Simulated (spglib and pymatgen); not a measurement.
```
CELL_PARAMETERS angstrom
      7.73164     0.00000     0.00000
     -3.86582     6.69580     0.00000
      0.00000     0.00000     3.84819
ATOMIC_POSITIONS crystal
  Sc 0.23631 0.00000 0.50000
  Sc 0.76369 0.76369 0.50000
  Sc 0.00000 0.23631 0.50000
  Sc 0.61004 0.00000 0.00000
  Sc 0.38996 0.38996 0.00000
  Sc 0.00000 0.61004 0.00000
  Fe 0.00000 0.00000 0.00000
  Te 0.33333 0.66667 0.50000
  Te 0.66667 0.33333 0.50000
```

Q: Compute the reciprocal basis b1, b2, b3 (a_i·b_j = 2π δ_ij).

A: rows in 1/Å:
```
0.8127  0.4692  0.0000
0.0000  0.9384  0.0000
0.0000  0.0000  1.6328
```

Zone volume 1.245 Å⁻³.

Q: Reduce the Γ-centred 5×5×9 Monkhorst–Pack mesh by symmetry and time reversal: how many points are left?

A: 25 of 225.

Coordinates from mp-10445 of the Materials Project (computed, not measured). (spglib and pymatgen; tolerance 0.01 Å.)
